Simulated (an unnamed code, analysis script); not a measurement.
# MnPt: energy against the total moment

Wanted: E(M), the field that holds each moment, and the spin susceptibility of MnPt.

Method: PBE, PAW set soft_2, in the unnamed code.

## 1. Starting point

Symmetry: P4/mmm, No. 123, tetragonal system. The conventional cell has a = 2.830 Å, b = 2.830 Å, c = 3.660 Å, α = 90.00°, β = 90.00°, γ = 90.00°. Nearest to Mn lie 8 Pt at 2.71 Å and 4 Mn at 2.83 Å. Nearest to Pt lie 8 Mn at 2.71 Å and 4 Pt at 2.83 Å. Farther neighbours are not listed.

## 2. Starting state

A collinear run comes first: it shows whether moments survive, and how large they are.

input.yaml reads:

```yaml
crystal:
  lattice:
    - [2.83, 0.0, 0.0]
    - [0.0, 2.83, 0.0]
    - [0.0, 0.0, 3.66]
  atoms:
    - { symbol: Mn, position: [0.0, 0.0, 0.0], spin: 3.5 }
    - { symbol: Pt, position: [0.5, 0.5, 0.5] }
magnetization:
  spin_polarized: true
kpoints:
  mp_grid: { grid: [12, 12, 10] }
hamiltonian:
  xc: pbe
scf:
  occupations: { method: fermi_dirac, width: 0.05 }
  max_iter: 120
  convergence: { dr2_threshold: 1.0e-08 }
output:
  write_density: true
  write_potential: true
  elf: true
  volumetric_format: npy
```

Started as:

```sh
dft run input.yaml --threads 1 --pin off --max-ram 2560MiB --backend cpu --events-out ev --progress --plain --runs-dir out
```

Numbers of over 12 decimals in the logs are rounded to 6 here.

Log:

```text
Engine: dft, aarch64-unknown-linux-gnu
Pseudopotentials: kind: paw
Pseudopotential: Mn, paw, valence charge 15, recommended cutoff 420 eV (normal), Mn.paw
Pseudopotential: Pt, paw, valence charge 18, recommended cutoff 420 eV (normal), Pt.paw
Functional definition: PBE
  parameter kappa = 0.804
  parameter beta = 0.066725
  exchange = pbe_x(kappa = kappa, mu = beta*pi^2/3)
  correlation = pbe_c(beta = beta)
Crystal: 2 atoms, lattice volume = 29.313 Å³
Basis set: ecut = 420 eV, 545 PW (Γ)
Bands: 23, of which v1, the nominal top of the filled ones, is band 17 counted from 1 (16 counted from 0)
Symmetry: 16 space group operations
Space group: P4/mmm (ITA 123), of the structure as read, at distance tolerance 3.1e-5 Å
Magnetic group: BNS 123.339 (UNI 999), of the structure as read, at distance tolerance 3.1e-5 Å
k-points: 168 of 1440
Non-local potential: Mn, projectors of the file, l = 0: 3, l = 1: 2, l = 2: 3, l = 3: 1
Non-local potential: Pt, projectors of the file, l = 0: 3, l = 1: 2, l = 2: 2, l = 3: 1
PAW form: soft (Blöchl's): semilocal exchange-correlation on the pseudo side does not see the compensation charge
PAW one-centre angular grid: Mn, 590 points (default); XC on 64 Gauss nodes
PAW one-centre angular grid: Pt, 590 points (default); XC on 64 Gauss nodes
Initial density: superposition of atomic densities (chi_scale 0.1, normalization cell)
Starting moments: Σ|m| = 3.5 μB on 1 of 2 sites
Initial wavefunctions: pseudopotential atomic-orbital guess
Functional: x = pbe(κ = 0.804, μ = 0.219515), c = pbe(β = 0.066725)
SCF iter   1: F=—  HF=-16422.628618 eV  |F-HF|=—  |Δ(HF+E_count)|=         —  Δρ=6.25e-2 (↑4.60e-2 ↓6.25e-2)  dr2=4.45e0  dr2_m=5.82e-2  M=3.485 μB ∫|m|=3.542 μB  β_m=0.30  ethr=3.10e-3  ⟨swp⟩=4.5  Hψ=28372  notcnv=0
Mixer restart at iter 1: flushing history
preconditioner: auto → none  [metal: Δε(μ)=0.003 eV  Ē_g=8.842 eV  σ=0.050 eV  W_gap=0.01  n_scr=6 (ndim 8)  ℏωp=28.3 eV  f_vac=0.000  D(μ)=2.86/eV (n_scr^D=36)  sad-step TF]
SCF iter   2: F=—  HF=-16422.386480 eV  |F-HF|=—  |Δ(HF+E_count)|=   2.42e-1  Δρ=4.45e-2 (↑3.36e-2 ↓4.45e-2)  dr2=1.27e0  dr2_m=1.98e-1  M=3.883 μB ∫|m|=3.933 μB  β_m=0.48  ethr=3.10e-3  ⟨swp⟩=2.0  Hψ=12239  notcnv=0  defer=307
SCF iter   3: F=—  HF=-16422.457490 eV  |F-HF|=—  |Δ(HF+E_count)|=   7.10e-2  Δρ=2.04e-2 (↑1.87e-2 ↓2.04e-2)  dr2=3.57e-2  dr2_m=9.25e-2  M=4.208 μB ∫|m|=4.267 μB  β_m=0.64  ethr=3.10e-3  ⟨swp⟩=2.1  Hψ=12234  notcnv=0  defer=307
SCF iter   4: F=—  HF=-16422.486712 eV  |F-HF|=—  |Δ(HF+E_count)|=         —  Δρ=2.41e-2 (↑2.41e-2 ↓6.86e-3)  dr2=1.29e-1  dr2_m=5.01e-2  M=4.230 μB ∫|m|=4.306 μB  β_m=0.64  ethr=1.08e-4  ⟨swp⟩=2.1  Hψ=16672  notcnv=0  defer=404
Mixer restart at iter 4: flushing history
SCF iter   5: F=—  HF=-16422.539685 eV  |F-HF|=—  |Δ(HF+E_count)|=   5.30e-2  Δρ=2.31e-2 (↑2.31e-2 ↓1.22e-2)  dr2=3.64e-1  dr2_m=8.93e-3  M=4.185 μB ∫|m|=4.259 μB  β_m=0.42  ethr=1.08e-4  ⟨swp⟩=3.1  Hψ=16612  notcnv=0  defer=404
SCF iter   6: F=—  HF=-16422.471943 eV  |F-HF|=—  |Δ(HF+E_count)|=   6.77e-2  Δρ=4.06e-3 (↑2.35e-3 ↓4.06e-3)  dr2=1.92e-3  dr2_m=2.44e-3  M=4.217 μB ∫|m|=4.296 μB  β_m=0.60  ethr=1.08e-4  ⟨swp⟩=2.7  Hψ=17566  notcnv=0  defer=403
SCF iter   7: F=—  HF=-16422.472562 eV  |F-HF|=—  |Δ(HF+E_count)|=   6.19e-4  Δρ=1.93e-3 (↑1.93e-3 ↓6.65e-4)  dr2=9.29e-4  dr2_m=3.31e-4  M=4.227 μB ∫|m|=4.312 μB  β_m=0.51  ethr=5.83e-6  ⟨swp⟩=2.1  Hψ=13518  notcnv=0  defer=401
SCF iter   8: F=—  HF=-16422.472380 eV  |F-HF|=—  |Δ(HF+E_count)|=   1.81e-4  Δρ=2.65e-4 (↑1.81e-4 ↓2.65e-4)  dr2=9.31e-6  dr2_m=1.18e-5  M=4.224 μB ∫|m|=4.310 μB  β_m=0.63  ethr=2.81e-6  ⟨swp⟩=2.0  Hψ=11383  notcnv=0  defer=401
SCF iter   9: F=—  HF=-16422.472380 eV  |F-HF|=—  |Δ(HF+E_count)|=   3.25e-7  Δρ=1.04e-4 (↑1.04e-4 ↓6.52e-5)  dr2=1.09e-6  dr2_m=1.71e-6  M=4.224 μB ∫|m|=4.310 μB  β_m=0.77  ethr=2.82e-8  ⟨swp⟩=2.3  Hψ=11487  notcnv=0  defer=401
SCF iter  10: F=—  HF=-16422.472383 eV  |F-HF|=—  |Δ(HF+E_count)|=   2.90e-6  Δρ=2.21e-5 (↑2.21e-5 ↓1.48e-5)  dr2=7.91e-8  dr2_m=7.63e-8  M=4.224 μB ∫|m|=4.310 μB  β_m=0.70  ethr=3.30e-9  ⟨swp⟩=2.5  Hψ=12390  notcnv=0  defer=401
SCF iter  11: F=—  HF=-16422.472383 eV  |F-HF|=—  |Δ(HF+E_count)|=   1.04e-7  Δρ=3.94e-6 (↑3.94e-6 ↓3.77e-6)  dr2=4.50e-9  dr2_m=2.80e-9  M=4.224 μB ∫|m|=4.310 μB  β_m=0.83  ethr=2.40e-10  ⟨swp⟩=2.1  Hψ=11705  notcnv=0  defer=401
SCF iter  12: F=-16422.472383 eV  HF=-16422.472383 eV  |F-HF|=6.55e-10  |Δ(HF+E_count)|=   3.73e-9  Δρ=1.36e-6 (↑1.36e-6 ↓6.75e-7)  dr2=8.61e-10  dr2_m=8.37e-11  M=4.224 μB ∫|m|=4.310 μB  ethr=1.36e-11  ⟨swp⟩=4.4  Hψ=25109  notcnv=0
SCF 1 converged in 12 iterations: F = -16422.472383 eV  dr2 = 8.61e-10
  greatest PAW one-centre occupation: 1.002 electrons in one spin orbital (limit 2), on the Mn atom at site 0 (counted from 0), in its partial waves of l = 1
SCF converged after 12 iterations
Magnetization: 4.2237 μB (18.6118 up, 14.3882 down)
Absolute magnetization: 4.3108 μB (∫|ρ↑−ρ↓|, with the PAW one-centre terms)
Spin contamination: 0.0902 ħ² per cell (⟨S²⟩ above its minimum at these occupations)
Per-site moments (μB) at R_I (Å): [(3.753977, 1.118579), (0.385574, 1.118579)]
Free energy (F): -16422.472383 eV
Harris-Foulkes:  -16422.472383 eV  (|F-HF|=6.55e-10)
Internal energy: -16422.464029 eV  (E = F + TS)
E sigma→0 (E₀):  -16422.468206 eV
Entropy (-TS):   -0.008354 eV (-4.177 meV/atom)
Fermi energy:    19.411917 eV
--- Per-component energies (eV) ---
  E_band       = -370.003274
  E_kinetic    = 939.587334
  E_local      = -3343.149520  (includes V_loc(G=0)·N_el)
  E_nonlocal   = 446.744700
  E_hartree    = 1313.424607
  E_xc         = -375.025718
  E_vxc        = -447.718471  (∫ρ·V_xc dr)
  E_paw        = -10757.499872  (= ΣΔE_a)
  E_vpaw       = -592.318463  (= ΣTr[D̂ρ^β])
  E_aug_tail   = 0.000181  (compensation charges beyond the density's cutoff)
  E_ewald      = -4646.545741
  E_smearing   = -0.008354  (= −TS)
  E_closure    = 0.000000  (closes the sum)
  Σ components = -16422.472383   (vs F -16422.472383, Δ=0.00e0)
--- Band table (eV; the first three rows and the last of 336) ---
  k-point 0 ↑: bands = [... 13 lower, 16.7949, 17.4421, 18.0742, 18.9940, 19.3243, 19.3243, 22.3262, 29.6846, ... 2 higher]
  k-point 1 ↑: bands = [... 13 lower, 16.7222, 17.4753, 18.0205, 18.9542, 19.1899, 19.1899, 21.6678, 30.1509, ... 2 higher]
  k-point 2 ↑: bands = [... 13 lower, 16.5219, 17.5718, 17.8671, 18.8336, 18.8336, 18.8402, 20.2604, 30.9522, ... 2 higher]
  k-point 167 ↓: bands = [... 13 lower, 18.6882, 18.6882, 19.9464, 21.5585, 22.5409, 26.5816, 27.2513, 27.2513, ... 2 higher]
```

Run time: 20 s. Hardware: 1 thread of Arm Neoverse V1, shared host; peak memory 0.44 GiB.

Reading the cycles: dr2 is the Hartree energy of the density residual (eV), the measure of convergence; HF is the Harris–Foulkes estimate of the energy, which meets the free energy F at convergence.

Spin moment in the atom's sphere by atom:

| atom | spin moment in the atom's sphere (μB) |
| --- | --- |
| Mn1 | 3.75 |
| Pt2 | 0.39 |

Tables count atoms from 1; parts of the log count from 0.

The run ends ferromagnetic, with a net moment of 4.22 μB a cell. With one Mn atom carrying the moment, parallel order of its images is forced by the cell, not found.

Spin density in the ac plane at fractional y = 0.000, with atoms of Mn within 0.2 Å of it.

Ten even steps from '_' (0.0 e/Å³) to '@' (7.9 e/Å³):
```
##**--..________________..--**
==--..____________________..--
....________________________..
______________________________
______________________________
______________________________
______________________________
______________________________
______________________________
______________________________
______________________________
______________________________
______________________________
______________________________
______________________________
....________________________..
==--..____________________..--
##**--..________________..--**
@@%%==..________________..==%%
```
Columns run along a (2.8 Å), rows up along c (3.7 Å). Atoms in or near the plane, at fractional coordinates: Mn at (0.00, 0.00).

Valence density in the ac plane at fractional y = 0.000, with atoms of Mn within 0.2 Å of it. It is the smooth field of the valence electrons, not physical close to the nuclei.

Values in e/Å³, 18 rows by 15 columns, each cell a mean:
```
23 18 10  4  1  0  0  0  0  0  0  1  4 10 18
11  9  5  2  1  0  0  0  0  0  0  1  2  5  9
 4  3  2  1  0  0  0  0  0  0  0  0  1  2  3
 1  1  1  0  0  0  0  0  0  0  0  0  0  1  1
 0  0  0  0  0  0  0  0  0  0  0  0  0  0  0
 0  0  0  0  0  0  0  0  0  0  0  0  0  0  0
 0  0  0  0  0  0  0  0  0  0  0  0  0  0  0
 0  0  0  0  0  0  0  0  0  0  0  0  0  0  0
 0  0  0  0  0  0  0  0  0  0  0  0  0  0  0
 0  0  0  0  0  0  0  0  0  0  0  0  0  0  0
 0  0  0  0  0  0  0  0  0  0  0  0  0  0  0
 0  0  0  0  0  0  0  0  0  0  0  0  0  0  0
 0  0  0  0  0  0  0  0  0  0  0  0  0  0  0
 1  1  1  0  0  0  0  0  0  0  0  0  0  1  1
 4  3  2  1  0  0  0  0  0  0  0  0  1  2  3
11  9  5  2  1  0  0  0  0  0  0  1  2  5  9
22 18 10  4  1  0  0  0  0  0  0  1  4 10 18
28 23 13  5  1  0  0  0  0  0  0  1  5 13 23
```
Columns run along a (2.8 Å), rows up along c (3.7 Å). Atoms in or near the plane, at fractional coordinates: Mn at (0.00, 0.00).

ELF in the ac plane at fractional y = 0.000, with atoms of Mn within 0.2 Å of it. It is the smooth field of the valence electrons, not physical close to the nuclei.

Ten even steps from '0' (0.11) to '9' (0.90):
```
997520000002579
876310011001367
553100122100135
221001222210012
000012222221000
000112222221100
001122222222110
001122222222110
001122222222110
001122222222110
001122222222110
001122222222110
000112222221100
000012222221000
221001222210012
553100122100135
876310011001367
997520000002579
998520000002589
```
Columns run along a (2.8 Å), rows up along c (3.7 Å). Atoms in or near the plane, at fractional coordinates: Mn at (0.00, 0.00).

## 3. The same state on a denser mesh

Levels at the Fermi energy are partly filled, so moments and energy differences can hang on the k-mesh, and the state is solved again on a denser one.

input.yaml, the sections that differ from step 2:

```yaml
crystal:
  lattice:
    - [2.83, 0.0, 0.0]
    - [0.0, 2.83, 0.0]
    - [0.0, 0.0, 3.66]
  atoms:
    - { symbol: Mn, position: [0.0, 0.0, 0.0], spin: 3.75 }
    - { symbol: Pt, position: [0.5, 0.5, 0.5] }
kpoints:
  mp_grid: { grid: [14, 14, 11] }
basis:
  ecutwfc: 420.0
checkpoint:
  read: start
  write: ck
  compress: false
  write_wavefunctions: false
  write_every: 100000
# magnetization, hamiltonian, scf: as in step 2
# output: removed
```

Started as:

```sh
dft run input.yaml --threads 2 --pin off --max-ram 5120MiB --backend cpu --events-out ev --progress --plain --runs-dir out
```

Log:

```text
[...]
SCF converged after 7 iterations
Magnetization: 4.1688 μB (18.5844 up, 14.4156 down)
Absolute magnetization: 4.2661 μB (∫|ρ↑−ρ↓|, with the PAW one-centre terms)
[...]
Per-site moments (μB) at R_I (Å): [(3.727977, 1.118579), (0.365575, 1.118579)]
Free energy (F): -16422.467109 eV
[...]
Internal energy: -16422.456571 eV  (E = F + TS)
E sigma→0 (E₀):  -16422.461840 eV
Entropy (-TS):   -0.010538 eV (-5.269 meV/atom)
Fermi energy:    19.393813 eV
[...]
```

Wall time 7 s (2 threads); peak memory 0.47 GiB; 13 s of CPU time.

Spin moment in the atom's sphere by atom:

| atom | spin moment in the atom's sphere (μB) |
| --- | --- |
| Mn1 | 3.73 |
| Pt2 | 0.37 |

The run ends ferromagnetic, with a net moment of 4.17 μB a cell, against 4.22 μB on the first mesh.

## 4. Without spin

The state without spin is the zero of E(M).

input.yaml, the sections that differ from step 3:

```yaml
crystal:
  lattice:
    - [2.83, 0.0, 0.0]
    - [0.0, 2.83, 0.0]
    - [0.0, 0.0, 3.66]
  atoms:
    - { symbol: Mn, position: [0.0, 0.0, 0.0] }
    - { symbol: Pt, position: [0.5, 0.5, 0.5] }
# kpoints, hamiltonian, scf, basis: as in step 3
# magnetization: removed
# checkpoint: removed
```

Started as:

```sh
dft run input.yaml --threads 1 --pin off --max-ram 2560MiB --backend cpu --events-out ev --progress --plain --runs-dir out
```

Log:

```text
[...]
Crystal: 2 atoms, lattice volume = 29.313 Å³
Basis set: ecut = 420 eV, 545 PW (Γ)
Bands: 21, of which v1, the nominal top of the filled ones, is band 17 counted from 1 (16 counted from 0)
Symmetry: 16 space group operations
[...]
k-points: 216 of 2156
[...]
SCF iter   1: F=—  HF=-16421.547560 eV  |F-HF|=—  |Δ(HF+E_count)|=         —  Δρ=7.79e-3  dr2=2.15e-2  ethr=1.77e-3  ⟨swp⟩=4.6  Hψ=16910  notcnv=0
[...]
SCF iter   7: F=-16421.547738 eV  HF=-16421.547738 eV  |F-HF|=4.55e-9  |Δ(HF+E_count)|=   5.95e-9  Δρ=6.33e-6  dr2=6.55e-9  ethr=3.03e-11  ⟨swp⟩=2.9  Hψ=10701  notcnv=0
SCF 1 converged in 7 iterations: F = -16421.547738 eV  dr2 = 6.55e-9
[...]
SCF converged after 7 iterations
Free energy (F): -16421.547738 eV
[...]
Internal energy: -16421.505866 eV  (E = F + TS)
E sigma→0 (E₀):  -16421.526802 eV
Entropy (-TS):   -0.041872 eV (-20.936 meV/atom)
Fermi energy:    19.240326 eV
[...]
```

The job ended after 4.8 s (1 thread; peak memory 0.37 GiB).

The free collinear run lies 919 meV below it.

## 5. Without spin, levels printed

input.yaml: that of step 4 with these lines changed.

```diff
@@ -18 +18,3 @@
   ecutwfc: 420.0
+output:
+  eigenvalues: true
```

Log:

```text
[...]
Crystal: 2 atoms, lattice volume = 29.313 Å³
Basis set: ecut = 420 eV, 545 PW (Γ)
Bands: 21, of which v1, the nominal top of the filled ones, is band 17 counted from 1 (16 counted from 0)
Symmetry: 16 space group operations
[...]
k-points: 216 of 2156
[...]
Fermi energy:    19.240326 eV
[...]
--- Band table (eV; the first three rows and the last of 216) ---
  k-point 0: bands = [... 13 lower, 17.6506, 18.0767, 19.1818, 19.9393, 20.2000, 20.2000, 22.4845, 30.0837]
  k-point 1: bands = [... 13 lower, 17.6694, 18.0237, 19.1323, 19.9145, 20.0970, 20.0970, 21.9545, 30.3214]
  k-point 2: bands = [... 13 lower, 17.7218, 17.8793, 18.9693, 19.8264, 19.8264, 19.8460, 20.7795, 30.9943]
  k-point 215: bands = [... 13 lower, 17.3520, 17.6368, 19.1864, 19.3015, 20.1874, 26.1217, 26.1217, 26.2279]
[key lines of the parts left out:]
SCF converged after 7 iterations
Free energy (F): -16421.547738 eV
```

The job ended after 4.8 s (1 thread; peak memory 0.37 GiB).

## 6. Total moment fixed at 0.556 μB

Two Fermi levels, one a spin, hold the total moment exactly, which reaches states that a free run would leave.

input.yaml, the sections that differ from step 5:

```yaml
crystal:
  lattice:
    - [2.83, 0.0, 0.0]
    - [0.0, 2.83, 0.0]
    - [0.0, 0.0, 3.66]
  atoms:
    - { symbol: Mn, position: [0.0, 0.0, 0.0], spin: 0.556 }
    - { symbol: Pt, position: [0.5, 0.5, 0.5] }
magnetization:
  spin_polarized: true
  initial_magnetization: 0.556
  spin_locking: { lock_magnetization: hard }
# kpoints, hamiltonian, scf, basis: as in step 5
# output: removed
```

Log:

```text
[...]
Crystal: 2 atoms, lattice volume = 29.313 Å³
Basis set: ecut = 420 eV, 545 PW (Γ)
Bands: 21, of which v1, the nominal top of the filled ones, is band 17 counted from 1 (16 counted from 0)
Symmetry: 16 space group operations
[...]
k-points: 216 of 2156
[...]
Starting moments: Σ|m| = 0.556 μB on 1 of 2 sites
[...]
SCF iter   1: F=—  HF=-16422.128659 eV  |F-HF|=—  |Δ(HF+E_count)|=         —  Δρ=6.12e-2 (↑6.11e-2 ↓6.12e-2)  dr2=6.00e0  dr2_m=2.25e-2  M=0.556 μB ∫|m|=0.624 μB  β_m=0.30  ethr=3.10e-3  ⟨swp⟩=4.0  Hψ=33254  notcnv=0
[...]
SCF iter  16: F=-16421.645791 eV  HF=-16421.645791 eV  |F-HF|=2.07e-10  |Δ(HF+E_count)|=  1.46e-11  Δρ=4.33e-7 (↑4.33e-7 ↓4.17e-7)  dr2=2.08e-10  dr2_m=1.15e-12  M=0.556 μB ∫|m|=1.016 μB  ethr=8.41e-12  ⟨swp⟩=1.3  Hψ=23278  notcnv=0
SCF 1 converged in 16 iterations: F = -16421.645791 eV  dr2 = 2.08e-10
[...]
SCF converged after 16 iterations
Stability checked in part: among states of this total moment the steps that led to this state did not find it unstable. No probe was made; neither looks for a lower state of another moment (fixed_total_moment; see scf.lower_state_search)
Magnetization: 0.5560 μB (16.7780 up, 16.2220 down)
Absolute magnetization: 1.0558 μB (∫|ρ↑−ρ↓|, with the PAW one-centre terms)
[...]
Per-site moments (μB) at R_I (Å): [(0.724270, 1.118579), (-0.163281, 1.118579)]
Free energy (F): -16421.645791 eV
[...]
Internal energy: -16421.615500 eV  (E = F + TS)
E sigma→0 (E₀):  -16421.630646 eV
Entropy (-TS):   -0.030291 eV (-15.146 meV/atom)
Fermi energy:    19.314651 (↑ 19.111027, ↓ 19.518276) eV
[...]
```

Wall time 26 s (1 thread); peak memory 0.46 GiB.

The energy is -98.1 meV from the state without spin, and the largest site carries 0.724 μB, while atom no. 2 (Pt) stands against the total with -0.16 μB.

## 7. Total moment fixed at 1.111 μB

input.yaml, the sections that differ from step 6:

```yaml
crystal:
  lattice:
    - [2.83, 0.0, 0.0]
    - [0.0, 2.83, 0.0]
    - [0.0, 0.0, 3.66]
  atoms:
    - { symbol: Mn, position: [0.0, 0.0, 0.0], spin: 1.111 }
    - { symbol: Pt, position: [0.5, 0.5, 0.5] }
magnetization:
  spin_polarized: true
  initial_magnetization: 1.111
  spin_locking: { lock_magnetization: hard }
# kpoints, hamiltonian, scf, basis: as in step 6
```

Log:

```text
[...]
Crystal: 2 atoms, lattice volume = 29.313 Å³
Basis set: ecut = 420 eV, 545 PW (Γ)
Bands: 22, of which v1, the nominal top of the filled ones, is band 17 counted from 1 (16 counted from 0)
Symmetry: 16 space group operations
[...]
k-points: 216 of 2156
[...]
Starting moments: Σ|m| = 1.111 μB on 1 of 2 sites
[...]
Magnetization: 1.1110 μB (17.0555 up, 15.9445 down)
Absolute magnetization: 1.4655 μB (∫|ρ↑−ρ↓|, with the PAW one-centre terms)
[...]
Per-site moments (μB) at R_I (Å): [(1.249352, 1.118579), (-0.124220, 1.118579)]
Free energy (F): -16421.768916 eV
[...]
Internal energy: -16421.743420 eV  (E = F + TS)
E sigma→0 (E₀):  -16421.756168 eV
Entropy (-TS):   -0.025496 eV (-12.748 meV/atom)
Fermi energy:    19.316799 (↑ 19.088263, ↓ 19.545336) eV
[...]
[key lines of the parts left out:]
SCF converged after 13 iterations
```

It took 57 s on 1 thread; peak memory 1 GiB.

The energy is -221 meV from the state without spin, and the largest site carries 1.25 μB, while atom no. 2 (Pt) stands against the total with -0.12 μB.

## 8. Total moment fixed at 2.778 μB

input.yaml, the sections that differ from step 7:

```yaml
crystal:
  lattice:
    - [2.83, 0.0, 0.0]
    - [0.0, 2.83, 0.0]
    - [0.0, 0.0, 3.66]
  atoms:
    - { symbol: Mn, position: [0.0, 0.0, 0.0], spin: 2.778 }
    - { symbol: Pt, position: [0.5, 0.5, 0.5] }
magnetization:
  spin_polarized: true
  initial_magnetization: 2.778
  spin_locking: { lock_magnetization: hard }
# kpoints, hamiltonian, scf, basis: as in step 7
```

Log:

```text
[...]
Crystal: 2 atoms, lattice volume = 29.313 Å³
Basis set: ecut = 420 eV, 545 PW (Γ)
Bands: 22, of which v1, the nominal top of the filled ones, is band 17 counted from 1 (16 counted from 0)
Symmetry: 16 space group operations
[...]
k-points: 216 of 2156
[...]
Starting moments: Σ|m| = 2.778 μB on 1 of 2 sites
[...]
Magnetization: 2.7780 μB (17.8890 up, 15.1110 down)
Absolute magnetization: 2.9766 μB (∫|ρ↑−ρ↓|, with the PAW one-centre terms)
[...]
Per-site moments (μB) at R_I (Å): [(2.719601, 1.118579), (0.065594, 1.118579)]
Free energy (F): -16422.161805 eV
[...]
Internal energy: -16422.130402 eV  (E = F + TS)
E sigma→0 (E₀):  -16422.146103 eV
Entropy (-TS):   -0.031404 eV (-15.702 meV/atom)
Fermi energy:    19.361806 (↑ 19.081016, ↓ 19.642596) eV
[...]
[key lines of the parts left out:]
SCF converged after 13 iterations
```

It took 19 s on 1 thread; peak memory 0.46 GiB.

The energy is -614 meV from the state without spin, and the largest site carries 2.72 μB.

[end of part 1 of 2]

[Logs and program files are shortened in this print: banners, set-up blocks, solver, clock and traceback lines can be left out without a mark of their own.]

[Logs are printed without paths, hosts, clocks, repeated set-up lines and the standing remarks that a program may print on its own settings, such as how far it seeks lower states.]

[Hosts, paths, dates, database ids (printed as entryN), source tags and the programs' standing remarks are cut or masked in the printed files.]
